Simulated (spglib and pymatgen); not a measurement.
# TaCoAs: one structure

This cell was written in a non-standard basis with a shifted origin.

```
CELL_PARAMETERS angstrom
      6.27659     0.00000     7.14648
      0.00000     3.69404     7.14648
     -6.27659     0.00000     0.00000
ATOMIC_POSITIONS crystal
  As 0.31527 0.36037 0.91142
  As 0.05919 0.86037 0.21764
  As 0.31527 0.86037 0.97372
  As 0.05919 0.36037 0.15534
  Co 0.00493 0.36037 0.73479
  Co 0.00493 0.86037 0.52967
  Co 0.36953 0.86037 0.39427
  Co 0.36953 0.36037 0.59939
  Ta 0.76854 0.86037 0.66605
  Ta 0.60592 0.36037 0.46301
  Ta 0.60592 0.86037 0.00343
  Ta 0.76854 0.36037 0.12563
```

### Question
What is the symmetry of this crystal? Give space group, standard cell and sites.

### Answer
Orthorhombic, point group mmm, Pearson symbol oP12; the primitive cell holds 12 atoms. Sites, in one of the equivalent choices of origin:

Space group Pnma (No. 62); a = 6.2766 Å, b = 3.6940 Å, c = 7.1465 Å, α = β = γ = 90.00°

| atom | site | symmetry | x | y | z |
|---|---|---|---|---|---|
| Ta | 4c | .m. | 0.0202 | 0.2500 | 0.6687 |
| Co | 4c | .m. | 0.1474 | 0.2500 | 0.0677 |
| As | 4c | .m. | 0.2812 | 0.2500 | 0.3780 |

Structure: Materials Project mp-1208576, relaxed with DFT. By spglib and pymatgen, symprec 0.01 Å.
